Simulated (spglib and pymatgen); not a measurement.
Space group Amm2 (No. 38); a = 5.178 Å, b = 8.978 Å, c = 11.243 Å, α = β = γ = 90.00°

```json
[
 {"atom": "K", "site": "2b", "symmetry": "mm2", "x": "0.5000", "y": "0.5000", "z": "0.8295"},
 {"atom": "Rb", "site": "2a", "symmetry": "mm2", "x": "0.0000", "y": "0.0000", "z": "0.6706"},
 {"atom": "Fe", "site": "8f", "symmetry": "1", "x": "0.2498", "y": "0.3582", "z": "0.4996"},
 {"atom": "S", "site": "4d", "symmetry": "m..", "x": "0.0000", "y": "0.2238", "z": "0.3935"},
 {"atom": "S", "site": "4e", "symmetry": "m..", "x": "0.5000", "y": "0.2730", "z": "0.1073"},
 {"atom": "S", "site": "2a", "symmetry": "mm2", "x": "0.0000", "y": "0.0000", "z": "0.1081"},
 {"atom": "S", "site": "2b", "symmetry": "mm2", "x": "0.5000", "y": "0.5000", "z": "0.3915"}
]
```

Problem. Expand the sites to the full conventional cell.

Solution. 24 atoms, in fractional coordinates:

```csv
atom,x,y,z
K,0.5000,0.0000,0.3295
K,0.5000,0.5000,0.8295
Rb,0.0000,0.0000,0.6706
Rb,0.0000,0.5000,0.1706
Fe,0.2498,0.1418,0.9996
Fe,0.2498,0.3582,0.4996
Fe,0.2498,0.6418,0.4996
Fe,0.2498,0.8582,0.9996
Fe,0.7502,0.1418,0.9996
Fe,0.7502,0.3582,0.4996
Fe,0.7502,0.6418,0.4996
Fe,0.7502,0.8582,0.9996
S,0.0000,0.2238,0.3935
S,0.0000,0.2762,0.8935
S,0.0000,0.7238,0.8935
S,0.0000,0.7762,0.3935
S,0.5000,0.2270,0.6073
S,0.5000,0.2730,0.1073
S,0.5000,0.7270,0.1073
S,0.5000,0.7730,0.6073
S,0.0000,0.0000,0.1081
S,0.0000,0.5000,0.6081
S,0.5000,0.0000,0.8915
S,0.5000,0.5000,0.3915
```

Coordinates from mp-1223357 of the Materials Project (computed, not measured). By spglib and pymatgen, symprec 0.01 Å.
